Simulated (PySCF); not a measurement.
Gas-phase reaction: 2 Si2H5 → SiH4 + 3 SiH2

Computed with PySCF and rigid-rotor harmonic-oscillator thermochemistry at 1 bar. † marks an energy on the PBE0/def2-TZVP geometry and frequencies. CCSD(T) freezes the core. Open shells (unrestricted): Si2H5 (multiplicity 2); the rest are closed-shell singlets. B3LYP is the form with VWN-RPA correlation. Si2H5: computed as isolated molecules; such fragments, hydroxides, amides, oligomers or adducts are transient or little studied in the gas. CCSD(T) isn't extrapolated to the basis-set limit.

B3LYP/def2-TZVP† gives ΔH°(298 K) = 364 kJ.

Task: What do ωB97X-V/def2-TZVP†, BLYP/def2-TZVP†, CCSD(T)/def2-SVP† give?

Result: ωB97X-V/def2-TZVP†: 407 kJ; BLYP/def2-TZVP†: 340 kJ; CCSD(T)/def2-SVP†: 354 kJ. For scale, ΔH°(298 K) is 364 kJ at this level, 356 kJ at ωB97M-V/def2-TZVP†, and runs from 250 to 477 kJ over the 20 levels computed.
